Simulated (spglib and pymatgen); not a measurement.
```cif
data_B12La3O36Sc9
_chemical_formula_sum 'La3 Sc9 B12 O36'
_space_group_name_H-M_alt 'R32 :H'
_space_group_IT_number 155
_space_group_name_Hall 'R 3 2"'
_cell_length_a 9.83336
_cell_length_b 9.83336
_cell_length_c 7.93345
_cell_angle_alpha 90.000
_cell_angle_beta 90.000
_cell_angle_gamma 120.000
loop_
_atom_site_label
_atom_site_type_symbol
_atom_site_symmetry_multiplicity
_atom_site_Wyckoff_symbol
_atom_site_fract_x
_atom_site_fract_y
_atom_site_fract_z
_atom_site_occupancy
La1 La 3 b 0.00000 0.00000 0.50000 1
Sc1 Sc 9 e 0.54875 0.54875 0.50000 1
B1 B 3 a 0.00000 0.00000 0.00000 1
B2 B 9 d 0.00000 0.55073 0.00000 1
O1 O 9 d 0.00000 0.14021 0.00000 1
O2 O 9 d 0.00000 0.41066 0.00000 1
O3 O 18 f 0.21284 0.19239 0.31790 1
```

Task: What layers does a cut along (100) meet, and what is the surface unit cell?

Result: Surface mesh 7.933 Å × 9.833 Å, angle 90.0°, area 78.01 Å². The stacking repeats (up to a lateral shift) every 2.839 Å. Layers (atoms within 0.1 Å grouped), per mesh:

```
layer  height (Å)        atoms  gap to next (Å)
-----  ----------  -----------  ---------------
1            0.00            O             0.35
2            0.35       B Sc O             0.19
3            0.54           O2             0.44
4            0.98           O2             0.19
5            1.17       O Sc B             0.35
6            1.52            O             0.48
7            2.01            O             0.17
8            2.18  B2 La Sc O2             0.17
9            2.35            O             0.48
```

Coordinates from mp-10348 of the Materials Project (computed, not measured). By spglib and pymatgen, symprec 0.01 Å.
